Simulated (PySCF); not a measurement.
Gas-phase reaction: trisilylamine + 2 NH3 = 3 H3SiNH2

Energies from PySCF, thermal terms from the rigid-rotor harmonic-oscillator model, ideal gas at 1 bar. † marks an energy on the PBE0/def2-TZVP geometry and frequencies; other levels use their own. MP2 freezes the core. 6-31G* has spherical d functions here. All species are closed-shell singlets. B3LYP is the form with VWN-RPA correlation. H3SiNH2: computed as isolated molecules; such fragments, hydroxides, amides, oligomers or adducts are transient or little studied in the gas. MP2 isn't extrapolated to the basis-set limit; its ΔH°(298 K) is 28.2 kJ in def2-SVP and 29.6 kJ in def2-TZVPP. The harmonic model lacks anharmonicity and excited electronic states, which grow with temperature; levels with a mode under 35 cm⁻¹ are left out. Internal rotation in trisilylamine, H3SiNH2 is treated as a harmonic vibration of one conformer, which makes the entropy rough.

```tsv
level	ΔE electronic, kJ	ΔH°(298 K), kJ	ΔS°(298 K), J/K	ΔG°(2500 K), kJ
B3LYP/6-31G*	9	5	34	-87
BLYP/def2-TZVP†	8	4	42	-106
HF/def2-TZVP†	12	8	42	-103
M06-2X/def2-TZVP†	27	23	42	-87
MP2/def2-SVP†	32	28	42	-82
MP2/def2-TZVPP†	34	30	42	-81
PBE/def2-SVP	8	5	26	-66
PBE0/def2-TZVP	19	15	42	-95
LDA/def2-TZVP†	20	16	42	-94
```
ΔH° is lowest at BLYP/def2-TZVP† and highest at MP2/def2-TZVPP†. No reference value is set beside these.
